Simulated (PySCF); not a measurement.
Gas-phase reaction: N + H3SiNH2 → HSiNH2 + NH2

Method: PySCF energies (xtb for GFN2) plus ideal-gas RRHO corrections (1 bar). † marks an energy on the PBE0/def2-TZVP geometry and frequencies; other levels use their own. MP2 and CCSD(T) freeze the core. 6-31G* has spherical d functions here. Open shells (unrestricted): N (multiplicity 4), NH2 (multiplicity 2); the rest are closed-shell singlets. GFN2 has no spin-polarisation term. B3LYP is the form with VWN-RPA correlation. H3SiNH2, HSiNH2: computed as isolated molecules; such fragments, hydroxides, amides, oligomers or adducts are transient or little studied in the gas. MP2 isn't extrapolated to the basis-set limit. CCSD(T) isn't extrapolated to the basis-set limit.

```json
[
 {"level": "B3LYP/6-31G*", "ΔH°(298 K), kJ": "(withheld)"},
 {"level": "BLYP/def2-TZVP†", "ΔH°(298 K), kJ": "-176"},
 {"level": "CCSD(T)/def2-SVP†", "ΔH°(298 K), kJ": "-87"},
 {"level": "CCSD(T)/def2-TZVPP†", "ΔH°(298 K), kJ": "(withheld)"},
 {"level": "GFN2-xTB", "ΔH°(298 K), kJ": "(withheld)"},
 {"level": "HF/6-31G*", "ΔH°(298 K), kJ": "(withheld)"},
 {"level": "M06-2X/def2-TZVP†", "ΔH°(298 K), kJ": "-125"},
 {"level": "MP2/def2-SVP†", "ΔH°(298 K), kJ": "-80"},
 {"level": "MP2/def2-TZVPP†", "ΔH°(298 K), kJ": "-103"},
 {"level": "PBE/def2-TZVP†", "ΔH°(298 K), kJ": "-176"},
 {"level": "PBE0/def2-QZVP†", "ΔH°(298 K), kJ": "-143"}
]
```

**Question.** Complete the blanks.

**Answer.** 
- B3LYP/6-31G*, ΔH°(298 K), kJ: -136
- CCSD(T)/def2-TZVPP†, ΔH°(298 K), kJ: -107
- GFN2-xTB, ΔH°(298 K), kJ: -315
- HF/6-31G*, ΔH°(298 K), kJ: 72
